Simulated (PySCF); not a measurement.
C$_{2}$N$_{2}$, charge +1, doublet, at a GFN2-xTB geometry of the parent state (a state made from the parent by changing its charge; the spin is typed, not shown lowest); PBE0/STO-3G run with PySCF.

Input for PySCF:
```python
from pyscf import gto, scf, dft

mol = gto.M(
    atom='''
N    -0.000000   -0.000000   -1.835109
C    -0.000000   -0.000000   -0.689099
C     0.000000    0.000000    0.689099
N     0.000000    0.000000    1.835109
''',
    basis='sto-3g',
    charge=1,
    spin=1,
    verbose=4,
)

mf = dft.ROKS(mol)
mf.xc = 'pbe0'
mf.kernel()
```

### Question
Write the output that PySCF gives for this input, abridged.

### Answer

```
PySCF version 2.14.0

[INPUT] verbose = 4
[INPUT] num. atoms = 4
[INPUT] num. electrons = 25
[INPUT] charge = 1
[INPUT] spin (= nelec alpha-beta = 2S) = 1
[INPUT] symmetry False subgroup None
[INPUT] Mole.unit = angstrom
[INPUT] Symbol           X                Y                Z      unit          X                Y                Z       unit  Magmom
[INPUT]  1 N      0.000000000000   0.000000000000  -1.835109000000 AA    0.000000000000   0.000000000000  -3.467853418724 Bohr   0.0
[INPUT]  2 C      0.000000000000   0.000000000000  -0.689099000000 AA    0.000000000000   0.000000000000  -1.302208382712 Bohr   0.0
[INPUT]  3 C      0.000000000000   0.000000000000   0.689099000000 AA    0.000000000000   0.000000000000   1.302208382712 Bohr   0.0
[INPUT]  4 N      0.000000000000   0.000000000000   1.835109000000 AA    0.000000000000   0.000000000000   3.467853418724 Bohr   0.0

nuclear repulsion = 77.2849163188434
number of shells = 12
number of NR pGTOs = 60
number of NR cGTOs = 20
basis = sto-3g
ecp = {}

******** <class 'pyscf.dft.roks.ROKS'> ********
method = ROKS
initial guess = minao
damping factor = 0
level_shift factor = 0
DIIS = <class 'pyscf.scf.diis.CDIIS'>
diis_start_cycle = 1
diis_space = 8
diis_damp = 0
SCF conv_tol = 1e-09
SCF conv_tol_grad = None
SCF max_cycles = 50
direct_scf = True
direct_scf_tol = 1e-13
num. doubly occ = 12  num. singly occ = 1
XC library pyscf.dft.libxc version 7.1.2
    S. Lehtola, C. Steigemann, M. J. T. Oliveira, and M. A. L. Marques,  SoftwareX 7, 1–5 (2018)
XC functionals = pbe0
    C. Adamo and V. Barone,  J. Chem. Phys. 110, 6158 (1999)
    M. Ernzerhof and G. E. Scuseria,  J. Chem. Phys. 110, 5029 (1999)
radial grids:
    Treutler-Ahlrichs [JCP 102, 346 (1995); DOI:10.1063/1.469408] (M4) radial grids

becke partition: Becke, JCP 88, 2547 (1988); DOI:10.1063/1.454033
pruning grids: <function nwchem_prune>
grids dens level: 3
symmetrized grids: False
atomic radii adjust function: <function treutler_atomic_radii_adjust>
small_rho_cutoff = 0
Set gradient conv threshold to 3.16228e-05
tot grids = 56040
init E= -183.826428874015
  HOMO = -0.320930229078464  LUMO = -0.0273015799186919  gap/eV = 7.99004
cycle= 1 E= -182.481307757375  delta_E= 1.35  |g|= 0.557  |ddm|= 2.56
  HOMO = -0.621785746746544  LUMO = -0.331007179033633  gap/eV = 7.91249
cycle= 2 E= -181.915914504039  delta_E= 0.565  |g|= 1.54  |ddm|= 1.94
  HOMO = -0.66455309387784  LUMO = -0.345726219675568  gap/eV = 8.67572
cycle= 3 E= -182.576321856909  delta_E= -0.66  |g|= 0.0258  |ddm|= 1.75
  HOMO = -0.659929839151006  LUMO = -0.346426726449096  gap/eV = 8.53085
cycle= 4 E= -182.576584855871  delta_E= -0.000263  |g|= 0.00479  |ddm|= 0.0512
  HOMO = -0.659339027215523  LUMO = -0.346048058762097  gap/eV = 8.52508
cycle= 5 E= -182.576591582692  delta_E= -6.73e-06  |g|= 0.000577  |ddm|= 0.00412
  HOMO = -0.659327801550492  LUMO = -0.346032851255637  gap/eV = 8.52519
cycle= 6 E= -182.576591687559  delta_E= -1.05e-07  |g|= 1.52e-05  |ddm|= 0.000619
  HOMO = -0.659326955518892  LUMO = -0.346032358094084  gap/eV = 8.52518
cycle= 7 E= -182.57659168768  delta_E= -1.21e-10  |g|= 7.71e-07  |ddm|= 3.08e-05
  HOMO = -0.659326960406109  LUMO = -0.346032445439311  gap/eV = 8.52518
Extra cycle  E= -182.57659168768  delta_E= -3.41e-13  |g|= 1.06e-06  |ddm|= 2.07e-06
converged SCF energy = -182.57659168768
```
